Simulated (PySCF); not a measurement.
Gas-phase reaction: CH3CHF2 + 2 C2HF + 2 F → 3 CH2CF2

Energies from PySCF (xtb for GFN2), thermal terms from the rigid-rotor harmonic-oscillator model, ideal gas at 1 bar. † marks an energy on the PBE0/def2-TZVP geometry and frequencies; other levels use their own. 6-31G* has spherical d functions here. Open shells (unrestricted): F (multiplicity 2); the rest are closed-shell singlets. GFN2 has no spin-polarisation term. Spin-orbit splitting is ignored; it lowers the true energy and changes the entropy of F. B3LYP is the form with VWN-RPA correlation.

PBE0/def2-QZVP† gives ΔH°(298 K) = -946 kJ.

Task: What do GFN2-xTB, B3LYP/6-31G*, HF/def2-TZVP† give?

Result: GFN2-xTB: -809 kJ; B3LYP/6-31G*: -962 kJ; HF/def2-TZVP†: -662 kJ. For scale, ΔH°(298 K) is -946 kJ at this level, -940 kJ at ωB97M-V/def2-TZVP†, and runs from -1177 to -662 kJ over the 20 levels computed.
